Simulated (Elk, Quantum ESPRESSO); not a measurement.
An Elk input for a self-consistent single point of Sr3Mg (P1, 4 atoms in the cell) (DFT, LDA (PW92), all-electron FP-LAPW, Elk's shipped species files, APW+lo basis with extra local orbitals):

```
tasks
  0

xctype
  3

rgkmax
  7.5

gmaxvr
  14.0

nxlo
  2

lorbcnd
  .true.

lmaxi
  2

stype
  3

swidth
  0.00499791

avec
    7.7926312382    0.0000005320    0.0000000000
   -3.8963160798    6.7486163486    0.0000000000
    0.0000000000    0.0000000000   22.9145978893

atoms
  2   : nspecies
  'Sr.in'   : spfname
  3   : natoms; atposl, bfcmt below
  0.6708220000  0.3395930000  -0.0010150000    0.0 0.0 0.0
  0.0038610000  0.0076800000  0.2819410000    0.0 0.0 0.0
  -0.0179200000  -0.0066530000  0.7136970000    0.0 0.0 0.0
  'Mg.in'   : spfname
  1   : natoms; atposl, bfcmt below
  0.6765720000  0.3260470000  0.5053770000    0.0 0.0 0.0

ngridk
  5 5 2
```

### Question
Translate this input to Quantum ESPRESSO.

### Answer
One input that does it (others would too):

```fortran
&control
    calculation = 'scf',
    outdir = './tmp/',
    pseudo_dir = './',
    tprnfor = .true.,
    tstress = .true.,
/
&system
    ibrav = 0,
    celldm(1) = 7.7926314948,
    nat = 4,
    ntyp = 2,
    ecutwfc = 40,
    ecutrho = 200,
    occupations = 'smearing',
    smearing = 'fermi-dirac',
    degauss = 0.0099958,
/
&electrons
    conv_thr = 1.0d-9,
    mixing_beta = 0.3,
/
ATOMIC_SPECIES
Sr    87.6200  sr_lda_v1.uspp.F.UPF
Mg    24.3050  mg_lda_v1.4.uspp.F.UPF
ATOMIC_POSITIONS crystal
Sr    0.6708220000    0.3395930000   -0.0010150000
Sr    0.0038610000    0.0076800000    0.2819410000
Sr   -0.0179200000   -0.0066530000    0.7136970000
Mg    0.6765720000    0.3260470000    0.5053770000
K_POINTS automatic
5 5 2  0 0 0
CELL_PARAMETERS alat
   1.0000000000     0.0000000000     0.0000000000
  -0.5000001213     0.8660253468     0.0000000000
   0.0000000000     0.0000000000     2.9405468364
```

Basis settings and potentials, where a program has them, do not carry over. This input uses DFT, LDA (PZ), plane waves, GBRV 1.5 ultrasoft (LDA) pseudopotentials. LDA parametrisations can differ slightly between programs.

The starting cell comes from a database of computed structures (which also holds hypothetical and non-ambient phases and stackings), without a prior relaxation at this level. Its atoms were displaced at random from the sites of space group no. 187. For this run, on top of that: lattice scaled by 0.98.
